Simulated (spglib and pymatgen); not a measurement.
**K₂Rb₄Fe₂O₅ in C2/m**

Space group C2/m (No. 12); a = 6.9972 Å, b = 12.0351 Å, c = 6.9776 Å, α = 90.00°, β = 90.10°, γ = 90.00°

```csv
atom,site,symmetry,x,y,z
K,4g,2,0.0000,0.2229,0.0000
Rb,4h,2,0.5000,0.2583,0.5000
Rb,4i,m,0.3356,0.0000,0.1837
Fe,4i,m,0.1980,0.0000,0.6952
O,2c,2/m,0.5000,0.5000,0.5000
O,8j,1,0.2037,0.3631,0.2123
```

Problem. Generate every atomic position in the conventional cell.

Solution. 26 atoms, in fractional coordinates:

| atom | x | y | z |
|---|---|---|---|
| K | 0.0000 | 0.2229 | 0.0000 |
| K | 0.0000 | 0.7771 | 0.0000 |
| K | 0.5000 | 0.2771 | 0.0000 |
| K | 0.5000 | 0.7229 | 0.0000 |
| Rb | 0.0000 | 0.2417 | 0.5000 |
| Rb | 0.0000 | 0.7583 | 0.5000 |
| Rb | 0.5000 | 0.2583 | 0.5000 |
| Rb | 0.5000 | 0.7417 | 0.5000 |
| Rb | 0.1644 | 0.5000 | 0.8163 |
| Rb | 0.3356 | 0.0000 | 0.1837 |
| Rb | 0.6644 | 0.0000 | 0.8163 |
| Rb | 0.8356 | 0.5000 | 0.1837 |
| Fe | 0.1980 | 0.0000 | 0.6952 |
| Fe | 0.3020 | 0.5000 | 0.3048 |
| Fe | 0.6980 | 0.5000 | 0.6952 |
| Fe | 0.8020 | 0.0000 | 0.3048 |
| O | 0.0000 | 0.0000 | 0.5000 |
| O | 0.5000 | 0.5000 | 0.5000 |
| O | 0.2037 | 0.3631 | 0.2123 |
| O | 0.2037 | 0.6369 | 0.2123 |
| O | 0.2963 | 0.1369 | 0.7877 |
| O | 0.2963 | 0.8631 | 0.7877 |
| O | 0.7037 | 0.1369 | 0.2123 |
| O | 0.7037 | 0.8631 | 0.2123 |
| O | 0.7963 | 0.3631 | 0.7877 |
| O | 0.7963 | 0.6369 | 0.7877 |

Structure: Materials Project mp-1211726, relaxed with DFT. By spglib and pymatgen, symprec 0.01 Å.
